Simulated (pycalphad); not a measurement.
## Freezing of Sn-Al alloys with rising Al

CALPHAD calculation (pycalphad, COST 507 light-alloy database (1999)), 1 atm. These are 1990s assessments: newer ones move some temperatures and phases. Phase fractions are per mole of atoms.

Scheil-Gulliver runs (no diffusion in the solid, steps of 4 K) beside full equilibrium.

```
alloy              liquidus (K)  Scheil, half solid (K)  Scheil, 80 % solid (K)  Scheil, invariant end (K)  liquid left at that end  equilibrium solidus (K)
-----------------  ------------  ----------------------  ----------------------  -------------------------  -----------------------  -----------------------
Sn-16.13Al (at.%)           711    at the invariant end    at the invariant end                        502                     0.86                      502
Sn-21.5Al (at.%)            746    at the invariant end    at the invariant end                        502                     0.80                      502
Sn-32.25Al (at.%)           797    at the invariant end    at the invariant end                        502                     0.69                      502
Sn-43Al (at.%)              830    at the invariant end    at the invariant end                        502                     0.58                      502
```
